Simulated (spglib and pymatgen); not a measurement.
**Li(FeP)$_{2}$ in I4/mmm**

```cif
data_Fe4Li2P4
_chemical_formula_sum 'Li2 Fe4 P4'
_space_group_name_H-M_alt 'I4/mmm'
_space_group_IT_number 139
_space_group_name_Hall '-I 4 2'
_cell_length_a 3.76218
_cell_length_b 3.76218
_cell_length_c 9.04533
_cell_angle_alpha 90.000
_cell_angle_beta 90.000
_cell_angle_gamma 90.000
loop_
_atom_site_label
_atom_site_type_symbol
_atom_site_symmetry_multiplicity
_atom_site_Wyckoff_symbol
_atom_site_fract_x
_atom_site_fract_y
_atom_site_fract_z
_atom_site_occupancy
Li1 Li 2 a 0.00000 0.00000 0.00000 1
Fe1 Fe 4 d 0.00000 0.50000 0.25000 1
P1 P 4 e 0.00000 0.00000 0.37345 1
```

Question: Describe the stacking of atomic layers parallel to (101) and the surface mesh of an ideal cut.

Answer: Surface mesh 3.762 Å × 5.247 Å, angle 111.0°, area 18.43 Å². The stacking repeats (up to a lateral shift) every 3.474 Å. Layers (atoms within 0.1 Å grouped), per mesh:

```
layer  height (Å)  atoms  gap to next (Å)
-----  ----------  -----  ---------------
1            0.00      P             0.43
2            0.43     Fe             0.87
3            1.30     Li             0.87
4            2.17     Fe             0.43
5            2.59      P             0.88
```

Structure: Materials Project mp-758741, relaxed with DFT. Analysis: spglib and pymatgen, 0.01 Å.
